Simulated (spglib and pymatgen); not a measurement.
Space group I4/mmm (No. 139); a = 4.1299 Å, b = 4.1299 Å, c = 10.3472 Å, α = 90.00°, β = 90.00°, γ = 90.00°

| atom | site | symmetry | x | y | z |
|---|---|---|---|---|---|
| La | 2a | 4/mmm | 0.0000 | 0.0000 | 0.0000 |
| Si | 4e | 4mm | 0.0000 | 0.0000 | 0.3710 |
| Ir | 4d | -4m2 | 0.0000 | 0.5000 | 0.2500 |

Problem. Which reflections appear in the electron diffraction pattern down [101]?

Solution. one of each Friedel pair, out to 0.97 1/Å (kinematic intensities, thin crystal, no double diffraction; above 0.5 % of the strongest):

| hkl | g (1/Å) | d (Å) | I (%) |
|---|---|---|---|
| 1 0 -1 | 0.261 | 3.836 | 4.6 |
| 020 | 0.484 | 2.065 | 100 |
| 2 0 -2 | 0.521 | 1.918 | 7.9 |
| 1 2 -1 | 0.550 | 1.818 | 1.6 |
| 1 -2 -1 | 0.550 | 1.818 | 1.6 |
| 2 2 -2 | 0.712 | 1.405 | 4.8 |
| 2 -2 -2 | 0.712 | 1.405 | 4.8 |
| 3 0 -3 | 0.782 | 1.279 | 5.2 |
| 3 2 -3 | 0.920 | 1.087 | 3.4 |
| 3 -2 -3 | 0.920 | 1.087 | 3.4 |
| 040 | 0.969 | 1.032 | 22 |

Coordinates from mp-3585 of the Materials Project (computed, not measured). Analysis: spglib and pymatgen, 0.01 Å.
